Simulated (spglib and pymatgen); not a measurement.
This cell was written in a non-standard basis with a shifted origin.

```
CELL_PARAMETERS angstrom
     -2.14466     2.14466     9.88059
     -2.14466    -2.14466     9.88059
      4.28932     0.00000     0.00000
ATOMIC_POSITIONS crystal
  As 0.60879 0.21617 0.94673
  As 0.95799 0.56537 0.29593
  Ba 0.37399 0.98137 0.71193
  Ba 0.19279 0.80017 0.53073
  Mn 0.78339 0.39077 0.12133
  O  0.78339 0.39077 0.62133
  O  0.28339 0.89077 0.12133
  Zn 0.03339 0.64077 0.87133
  Zn 0.53339 0.14077 0.37133
```

Q: What is the symmetry of this crystal? Give space group, standard cell and sites.

A: Tetragonal, point group 4/mmm, Pearson symbol tI18; the primitive cell holds 9 atoms. Sites, in one of the equivalent choices of origin:

Space group I4/mmm (No. 139); a = b = 4.2893 Å, c = 19.7612 Å, α = β = γ = 90.00°

```tsv
atom	site	symmetry	x	y	z
Ba	4e	4mm	0.0000	0.0000	0.0906
Mn	2b	4/mmm	0.0000	0.0000	0.5000
Zn	4d	-4m2	0.0000	0.5000	0.2500
As	4e	4mm	0.0000	0.0000	0.3254
O	4c	mmm.	0.0000	0.5000	0.0000
```

Structure: Materials Project mp-19045, relaxed with DFT. Analysis: spglib and pymatgen, 0.01 Å.
